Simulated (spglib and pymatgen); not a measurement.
```cif
data_Ge4Ni17Se4
_chemical_formula_sum 'Ni17 Ge4 Se4'
_space_group_name_H-M_alt 'P4mm'
_space_group_IT_number 99
_space_group_name_Hall 'P 4 -2'
_cell_length_a 3.60070
_cell_length_b 3.60070
_cell_length_c 25.42978
_cell_angle_alpha 90.000
_cell_angle_beta 90.000
_cell_angle_gamma 90.000
loop_
_atom_site_label
_atom_site_type_symbol
_atom_site_symmetry_multiplicity
_atom_site_Wyckoff_symbol
_atom_site_fract_x
_atom_site_fract_y
_atom_site_fract_z
_atom_site_occupancy
Ni1 Ni 2 c 0.00000 0.50000 0.50040 1
Ni2 Ni 2 c 0.00000 0.50000 0.00000 1
Ni3 Ni 2 c 0.00000 0.50000 0.36250 1
Ni4 Ni 2 c 0.00000 0.50000 0.86090 1
Ni5 Ni 2 c 0.00000 0.50000 0.13920 1
Ni6 Ni 2 c 0.00000 0.50000 0.63920 1
Ni7 Ni 1 a 0.00000 0.00000 0.43230 1
Ni8 Ni 1 b 0.50000 0.50000 0.93120 1
Ni9 Ni 1 b 0.50000 0.50000 0.06870 1
Ni10 Ni 1 a 0.00000 0.00000 0.56910 1
Ni11 Ni 1 b 0.50000 0.50000 0.28630 1
Ge1 Ge 1 b 0.50000 0.50000 0.42970 1
Ge2 Ge 1 a 0.00000 0.00000 0.92920 1
Ge3 Ge 1 a 0.00000 0.00000 0.07050 1
Ge4 Ge 1 b 0.50000 0.50000 0.57010 1
Se1 Se 1 a 0.00000 0.00000 0.29840 1
Se2 Se 1 b 0.50000 0.50000 0.80280 1
Se3 Se 1 b 0.50000 0.50000 0.19660 1
Se4 Se 1 a 0.00000 0.00000 0.69720 1
```

Task: Decompose the zone-centre vibrations into irreducible representations and say which are IR or Raman active.

Result: Point group 4mm, 25 atoms in the primitive cell, 75 modes. Γ = 19A1 + 6B1 + 25E. Acoustic: A1 + E. IR active: 18A1 + 24E. Raman active: 18A1 + 6B1 + 24E. Silent: none. (Labels as in phonopy's character tables, standard setting.)

Coordinates from mp-1220298 of the Materials Project (computed, not measured). (spglib and pymatgen; tolerance 0.01 Å.)
